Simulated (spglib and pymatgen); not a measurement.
Space group C2/c (No. 15); a = 15.435 Å, b = 5.559 Å, c = 9.736 Å, α = 90.00°, β = 111.96°, γ = 90.00°

| atom | site | symmetry | x | y | z |
|---|---|---|---|---|---|
| V | 8f | 1 | 0.1216 | 0.0861 | 0.2921 |
| Se | 8f | 1 | 0.1464 | 0.6292 | 0.0989 |
| O | 4e | 2 | 0.0000 | 0.1086 | 0.2500 |
| O | 8f | 1 | 0.3455 | 0.3860 | 0.0833 |
| O | 8f | 1 | 0.1468 | 0.3686 | 0.4278 |
| O | 8f | 1 | 0.0938 | 0.1168 | 0.6174 |
| O | 8f | 1 | 0.2444 | 0.1478 | 0.2779 |
| O | 8f | 1 | 0.0904 | 0.3970 | 0.1236 |

Primitive lattice vectors (Å):
```
 7.7177  -2.7797   0.0000
 7.7177   2.7797   0.0000
-3.6413   0.0000   9.0298
```

Question: Give the reciprocal lattice vectors (with 2π) and the volume of the Brillouin zone.

Answer: rows in 1/Å:
```
 0.4071  -1.1302   0.1641
 0.4071   1.1302   0.1641
 0.0000   0.0000   0.6958
```

Zone volume 0.6403 Å⁻³.

Question: How many irreducible k-points remain of a Γ-centred 8×8×4 mesh, with time reversal?

Answer: 78 of 256.

The structure is the DFT-relaxed one (GGA, GGA+U or r2SCAN) of Materials Project entry mp-972384. By spglib and pymatgen, symprec 0.01 Å.
